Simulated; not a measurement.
Excitons in GaN (honeycomb monolayer).

The cell holds 2 atoms: 1 Ga and 1 N. Its edges and angles: a = 3.212 Å, b = 3.212 Å, c = 23.200 Å, α = 90.0°, β = 90.0°, γ = 120.0°. Vacuum lies along c.

```xyz
2
Lattice="3.2122 0.0000 0.0000 -1.6061 2.7818 0.0000 0.0000 0.0000 23.2000" Properties=species:S:1:pos:R:3
Ga    0.0000    1.8545   11.6000
N     1.6061    0.9273   11.6000
```

The structure was relaxed with PBE. The runs that relaxed it are not among those shown.

A Bethe-Salpeter run (PBE orbitals; 18×18×1 mesh, bands v2 to c2, scissors 2.096 eV, screening to 100 eV, broadening 0.05 eV) has a direct gap of 4.55 eV among its transition levels; the Coulomb interaction is cut off across the vacuum.

Question: Predict the lowest singlet and triplet excitons.

The lowest singlet lies at 3.358 eV, 1.193 eV below the direct gap of 4.550 eV and is bright. The lowest triplet lies 83 meV below the lowest singlet; electron-hole exchange lifts the singlet. Averaged over the axes, the tallest peak within the window lies at 7.2 eV without the electron-hole terms and at 4.9 eV with them, not always the same feature; heights are per volume of the cell and fall as the vacuum grows.

Limits: static screening, a rigid shift from a G0W0 run not at the basis limit; no spin-orbit coupling.

The run (G0W0 and BSE, PBE, GaN, 2 atoms, k-mesh 18×18×1, cutoff 420 eV, 119 empty bands, screening cutoff 100 eV, plasmon pole) took 82 s on 1 × NVIDIA H100 80GB HBM3 (shared by up to 6 runs) with 3 threads of AMD EPYC 7R13 (Zen 3), shared host.

[Paths, hosts, dates, memory and timing lines, banners, echoed tables and standing remarks are left out of the program output.]

[Logs are printed without paths, hosts, clocks, repeated set-up lines and the standing remarks that a program may print on its own settings, such as how far it seeks lower states.]

[Runs of the session that timed out or met a known fault of the program may be left out.]

[Cells called generated may have been cut or substituted from an entry of the Crystallography Open Database or the Materials Project.]

[Hosts, paths, dates, database ids (printed as entryN), source tags and the programs' standing remarks are cut or masked in the printed files.]
